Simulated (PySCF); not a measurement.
Gas-phase reaction: 3 S2O = S6 + 3 O

Method: PySCF energies (xtb for GFN2) plus ideal-gas RRHO corrections (1 bar). † marks an energy on the PBE0/def2-TZVP geometry and frequencies; other levels use their own. MP2 and CCSD(T) freeze the core. Open shells (unrestricted): O (multiplicity 3, electronic degeneracy 9); the rest are closed-shell singlets. GFN2 has no spin-polarisation term. Spin-orbit splitting is ignored; it lowers the true energy and changes the entropy of O. MP2 isn't extrapolated to the basis-set limit; its ΔH°(298 K) is 887.5 kJ in def2-SVP and 1067.6 kJ in def2-TZVPP. CCSD(T) isn't extrapolated to the basis-set limit. The harmonic model lacks anharmonicity and excited electronic states, which grow with temperature; levels with a mode under 35 cm⁻¹ are left out. Warning, large T1 diagnostic: S2O (CCSD(T)/def2-SVP†).

| level | ΔE electronic, kJ | ΔH°(298 K), kJ | ΔS°(298 K), J/K | ΔG°(800 K), kJ |
|---|---|---|---|---|
| CCSD(T)/def2-SVP† | 764 | 755 | 38 | 713 |
| GFN2-xTB | 1999 | 1990 | 45 | 1943 |
| MP2/def2-SVP† | 897 | 888 | 38 | 846 |
| PBE/def2-TZVP† | 1127 | 1117 | 38 | 1075 |
| PBE0/def2-QZVP† | 961 | 952 | 38 | 910 |
| PBE0/def2-TZVP | 944 | 935 | 38 | 893 |
| r2SCAN/def2-TZVP† | 1020 | 1011 | 38 | 969 |
| ωB97M-V/def2-TZVP† | 951 | 941 | 38 | 899 |
| ωB97X-V/def2-TZVP† | 933 | 924 | 38 | 882 |
ΔH° is lowest at CCSD(T)/def2-SVP† and highest at GFN2-xTB. No reference value is set beside these.
